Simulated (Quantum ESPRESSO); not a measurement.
Quantum ESPRESSO run on Li2Se (Fm-3m, 3 atoms in the cell): self-consistent single point.

Method: PBE, GBRV 1.5 ultrasoft (PBE) pseudopotentials (plane waves; Quantum ESPRESSO).

The change in words: lattice scaled by 0.98. Reference geometry:
```
CELL_PARAMETERS angstrom
      0.00000     2.97605     2.97605
      2.97605     0.00000     2.97605
      2.97605     2.97605     0.00000
ATOMIC_POSITIONS crystal
  Li 0.75000 0.75000 0.75000
  Li 0.25000 0.25000 0.25000
  Se 0.00000 0.00000 0.00000
```

Reference input (self-consistent single point, DFT, PBE, plane waves, GBRV 1.5 ultrasoft (PBE) pseudopotentials): ecutwfc = 40 Ry; ecutrho = 200 Ry; occupations = smearing; smearing = fermi-dirac; degauss = 0.000734986 Ry; potentials = {Li: li_pbe_v1.4.uspp.F.UPF, Se: se_pbe_v1.uspp.F.UPF}; K_POINTS = automatic 7 7 7 0 0 0; conv_thr = 1e-10 Ry; mixing_beta = 0.4. This run's input differs from it in these lines:

```diff
@@ -26,8 +26,8 @@
 CELL_PARAMETERS {angstrom}
-   0.00000000     2.97604500     2.97604500
-   2.97604500     0.00000000     2.97604500
-   2.97604500     2.97604500     0.00000000
+   0.00000000     2.91652400     2.91652400
+   2.91652400     0.00000000     2.91652400
+   2.91652400     2.91652400     0.00000000
 ATOMIC_POSITIONS {angstrom}
-Li    4.46406750    4.46406750    4.46406750
-Li    1.48802250    1.48802250    1.48802250
+Li    4.37478600    4.37478600    4.37478600
+Li    1.45826200    1.45826200    1.45826200
 Se    0.00000000    0.00000000    0.00000000
```

The program printed (abridged):

```
     Self-consistent Calculation

     iteration #  1     ecut=    40.00 Ry     beta= 0.40

     Threshold (ethr) on eigenvalues was too large:
     Diagonalizing with lowered threshold

     total energy              =     -72.83415430 Ry
     estimated scf accuracy    <       0.07918270 Ry

     iteration #  2     ecut=    40.00 Ry     beta= 0.40

     total energy              =     -72.81938994 Ry
     estimated scf accuracy    <       0.02434659 Ry

     iteration #  3     ecut=    40.00 Ry     beta= 0.40

     total energy              =     -72.82246440 Ry
     estimated scf accuracy    <       0.00032476 Ry

   [... 8 blocks of this kind left out ...]

     iteration # 12     ecut=    40.00 Ry     beta= 0.40

     total energy              =     -72.82287411 Ry
     estimated scf accuracy    <          5.1E-10 Ry

     iteration # 13     ecut=    40.00 Ry     beta= 0.40
     End of self-consistent calculation

     the Fermi energy is     4.8080 ev

!    total energy              =     -72.82287411 Ry
     estimated scf accuracy    <          6.4E-11 Ry
     smearing contrib. (-TS)   =       0.00000000 Ry
     internal energy E=F+TS    =     -72.82287411 Ry

     convergence has been achieved in  13 iterations

     Forces acting on atoms (cartesian axes, Ry/au):

     atom    1 type  1   force =     0.00000000   -0.00000000   -0.00000000
   [... zero for the other atoms too ...]

     Total force =     0.000000     Total SCF correction =     0.000000

          total   stress  (Ry/bohr**3)                   (kbar)     P=       35.38
   0.00024050  -0.00000000   0.00000000           35.38       -0.00        0.00
   0.00000000   0.00024050   0.00000000            0.00       35.38        0.00
   0.00000000   0.00000000   0.00024050            0.00        0.00       35.38

   JOB DONE.
```

The run converged in 13 iterations. Against the reference run the free energy goes up by 14.3 meV/atom, the pressure goes from 0.99 to 3.54 GPa and the gap on the mesh goes from 3.091 to 3.041 eV.

The starting cell comes from a database of computed structures (which also holds hypothetical and non-ambient phases and stackings), without a prior relaxation at this level. For this run, on top of that: lattice scaled by 0.98. With a pressure of about 4 GPa the cell is away from its equilibrium volume at this level.
